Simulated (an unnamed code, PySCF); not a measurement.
Species: C$_{6}$H$_{12}$S (charge 0, singlet). 
Coordinates optimised at B3LYP-D3(BJ)/def2-TZVP (unnamed code):
SMILES: C1CCCSCC1
```xyz
19

C     -0.1601    -1.7656     0.0728
C      0.8862    -1.2630    -0.9351
C      1.7815    -0.1335    -0.4123
C      1.1247     1.2326    -0.2499
S     -0.2944     1.3242     0.8900
C     -1.5291     0.4367    -0.1122
C     -1.5335    -1.0875     0.0226
H      0.2514    -1.6574     1.0786
H     -0.3187    -2.8366    -0.0764
H      0.4020    -0.9564    -1.8687
H      1.5399    -2.0974    -1.2004
H      2.6260    -0.0068    -1.0990
H      2.2053    -0.4402     0.5481
H      1.8482     1.9468     0.1468
H      0.7907     1.6171    -1.2172
H     -2.4999     0.8398     0.1779
H     -1.3621     0.7374    -1.1481
H     -2.1066    -1.4864    -0.8218
H     -2.0840    -1.3657     0.9248
```

PBE beside other levels, property by property. Correlated levels leave the core frozen unless marked. Open shells are spin-unrestricted. Spin-orbit coupling is left out. Non-relativistic. CBS(X,Y): correlation extrapolated as X^-3; Hartree-Fock from the larger set. The bracket is a focal-point correction in the basis named. Rows marked 298 K are enthalpies with B3LYP-D3(BJ) harmonic zero-point and thermal terms. Enthalpies of formation rest on the atoms' values in the G2/97 table (older ones for B and Si), with no core term in the frozen-core levels. Frequencies are from the unnamed code or PySCF. The coupled-cluster column (unnamed code) is a level with limits of its own: (a) RI-MP2/CBS(aug-cc-pV(T+d)Z,aug-cc-pV(Q+d)Z)+[CCSD(T)-MP2]/aug-cc-pV(T+d)Z; (b) RI-MP2/CBS(cc-pV(T+d)Z,cc-pV(Q+d)Z)+[CCSD(T)-MP2]/cc-pV(T+d)Z.

```
property                                                                    r2SCAN-D4/def2-TZVPD (unnamed code + dftd4)  PBE0/def2-TZVPD (unnamed code)  CCSD(T)/cc-pV(D+d)Z (unnamed code)  coupled cluster  measured
--------------------------------------------------------------------------  -------------------------------------  ------------------------  ----------------------------  ---------------  --------
proton affinity at S, enthalpy at 298 K, to C1CCC[SH+]CC1 (kcal/mol)                                        208.0                     207.7                         207.9        205.6 (b)         -
enthalpy of formation at 298 K by atomisation (kcal/mol)                                                    -18.0                     -21.2                         109.9        -14.2 (a)     -15.7
C-H bond dissociation enthalpy, 298 K, to [CH]1CCCCCS1 + H atom (kcal/mol)                                   85.1                      86.1                          88.5         92.5 (b)         -
C-H bond dissociation enthalpy, 298 K, to [CH]1CCCCSC1 + H atom (kcal/mol)                                   90.8                      92.5                          94.0         98.3 (b)         -
C-H bond dissociation enthalpy, 298 K, to [CH]1CCCSCC1 + H atom (kcal/mol)                                   89.8                      91.1                          92.6         97.2 (b)         -
```

Measured values: CRC Handbook, as tabulated in the package chemicals; they hold spin-orbit effects, and any other conformers, which all levels lack, and core correlation, which the frozen-core levels lack. This is an older compilation, not checked against later work.

### Question
What does PBE/def2-TZVPD (unnamed code) give for each property, and on which side of the measured value, or else of coupled cluster, does it fall?

### Answer

- proton affinity at S, enthalpy at 298 K, to C1CCC[SH+]CC1: PBE lies 1.4 kcal/mol above coupled cluster; PBE gives 207.0 kcal/mol.
- enthalpy of formation at 298 K by atomisation: PBE lies 24.5 kcal/mol below the measured value; PBE gives -40.2 kcal/mol.
- C-H bond dissociation enthalpy, 298 K, to [CH]1CCCCCS1 + H atom: PBE lies 7.7 kcal/mol below coupled cluster; PBE gives 84.8 kcal/mol.
- C-H bond dissociation enthalpy, 298 K, to [CH]1CCCCSC1 + H atom: PBE lies 7.2 kcal/mol below coupled cluster; PBE gives 91.1 kcal/mol.
- C-H bond dissociation enthalpy, 298 K, to [CH]1CCCSCC1 + H atom: PBE lies 6.5 kcal/mol below coupled cluster; PBE gives 90.7 kcal/mol.
